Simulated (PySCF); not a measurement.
Gas-phase reaction: 2 H₂BNH₂ = B₂H₆ + 2 NH

Method: PySCF energies (xtb for GFN2) plus ideal-gas RRHO corrections (1 bar). † marks an energy on the PBE0/def2-TZVP geometry and frequencies; other levels use their own. CCSD(T) freezes the core. 6-31G* has spherical d functions here. Open shells (unrestricted): NH (multiplicity 3); the rest are closed-shell singlets. GFN2 has no spin-polarisation term. H₂BNH₂: computed as isolated molecules; such fragments, hydroxides, amides, oligomers or adducts are transient or little studied in the gas. CCSD(T) isn't extrapolated to the basis-set limit; its ΔH°(298 K) is 879.2 kJ in def2-SVP and 888.0 kJ in def2-TZVPP. The harmonic model lacks anharmonicity and excited electronic states, which grow with temperature; levels with a mode under 35 cm⁻¹ are left out.

```
level                ΔE electronic, kJ  ΔH°(298 K), kJ  ΔS°(298 K), J/K  ΔG°(600 K), kJ
-------------------  -----------------  --------------  ---------------  --------------
CCSD(T)/def2-TZVPP†                929             888              138             803
GFN2-xTB                          1365            1321              138            1237
HF/6-31G*                          651             609              136             525
HF/def2-TZVP†                      670             629              138             544
PBE0/def2-TZVP                     939             898              138             813
LDA/def2-TZVP†                    1110            1069              138             984
ωB97M-V/def2-TZVP†                 965             925              138             840
```
ΔH° is lowest at HF/6-31G* and highest at GFN2-xTB. No reference value is set beside these.
